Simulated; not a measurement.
holmium atom (Ho), quartet (typed; the unrestricted solution is spin-contaminated) (core potentials on Ho). Base run: HF/def2-SVP.

The program was given this input:
Input for the program:
```yaml
crystal:
  periodic: [false, false, false]
  atoms:
    - {symbol: Ho, position_ang: [0.00000000, 0.00000000, 0.00000000]}
basis:
  gaussian:
    orbitals: def2-SVP
hamiltonian:
  xc: hf
magnetization: {spin_polarized: true, initial_magnetization: 3}
```

The base run was repeated with changes; each row names its change, and settings that it needs were set with it.

```tsv
change	E (Eh)	<S^2>	core-seconds (rough)
base	-945.50864	4.820	40
functional = SVWN5	-947.72549	3.753	20
functional = b3lyp; dispersion = d4	-948.34815	3.752	10
functional = blyp; dispersion = d3bjatm	-948.31271	3.752	40
functional = lc_wpbe	-948.41358	3.752	30
functional = B97M-V	-947.43703	3.754	200
functional = revpbe	-948.49424	3.752	40
functional = blyp; dispersion = d3bj	-948.31271	3.752	40
functional = b3lyp; dispersion = d3bjatm	-948.34815	3.752	20
functional = wB97X	-948.30661	3.752	70
functional = pbe; dispersion = d3bjatm	-948.43162	3.752	40
functional = blyp	-948.31271	3.752	40
functional = cam_b3lyp	-948.22991	3.752	30
```

Absolute energies of different levels of theory aren't comparable as measures of quality.
